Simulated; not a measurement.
Planning a run of the program on Si3N4 (P6_3/m). The input:

```yaml
crystal:
  lattice:
    - [7.6044, 0.0, 0.0]
    - [-3.8022, 6.5856035805, 0.0]
    - [0.0, 0.0, 2.9063]
  atoms:
    - { symbol: Si, position: [0.768477, 0.174557, 0.25] }
    - { symbol: Si, position: [0.59392, 0.768477, 0.75] }
    - { symbol: Si, position: [0.825443, 0.59392, 0.25] }
    - { symbol: Si, position: [0.231523, 0.825443, 0.75] }
    - { symbol: Si, position: [0.40608, 0.231523, 0.25] }
    - { symbol: Si, position: [0.174557, 0.40608, 0.75] }
    - { symbol: "N", position: [0.0305, 0.33024, 0.25] }
    - { symbol: "N", position: [0.70026, 0.0305, 0.75] }
    - { symbol: "N", position: [0.66976, 0.70026, 0.25] }
    - { symbol: "N", position: [0.9695, 0.66976, 0.75] }
    - { symbol: "N", position: [0.29974, 0.9695, 0.25] }
    - { symbol: "N", position: [0.33024, 0.29974, 0.75] }
    - { symbol: "N", position: [0.6666666667, 0.3333333333, 0.25] }
    - { symbol: "N", position: [0.3333333333, 0.6666666667, 0.75] }
kpoints:
  mp_grid: { grid: [3, 3, 4] }
hamiltonian:
  xc: { exchange: pbe, correlation: pbe, exx: { coeff: 0.3 } }
  pseudopotentials: { kind: paw, paw: { folder: soft_1 } }
scf:
  occupations: { method: fixed }
gw:
  n_empty_bands: 607
  ecut_chi: 150.0
  qp_bands: [v4, c4]
  qp_kpoints: band_edges
  screening: { model: contour_deformation }
```

```sh
dft run input.yaml --threads 2 --pin off --max-ram 92160MiB --backend cuda --events-out ev --progress --plain --runs-dir out --devices 1 --max-vram 13GiB
```

Question: How long will it take on 1 × NVIDIA H100 80GB HBM3 (shared by 6 runs) with 2 threads of AMD EPYC 7R13 (Zen 3), shared host, and how much memory?

It took 76 s; on shared hardware allow 38 s to 2.5 min. Peak host memory was 2.2 GiB. The sizes that set the cost: 2823 plane waves a state, 9 irreducible k points, 639 bands summed, 611 plane waves in the screening and 16 SCF cycles.

The screening grows as filled bands × empty bands × pairs of k points, times the square of the screening basis for the matrix.

[Paths, hosts, dates, memory and timing lines, banners, echoed tables and standing remarks are left out of the program output.]

[Logs are printed without paths, hosts, clocks, repeated set-up lines and the standing remarks that a program may print on its own settings, such as how far it seeks lower states.]

[Runs of the session that timed out or met a known fault of the program may be left out.]

[Cells called generated may have been cut or substituted from an entry of the Crystallography Open Database or the Materials Project.]

[Hosts, paths, dates, database ids (printed as entryN), source tags and the programs' standing remarks are cut or masked in the printed files.]
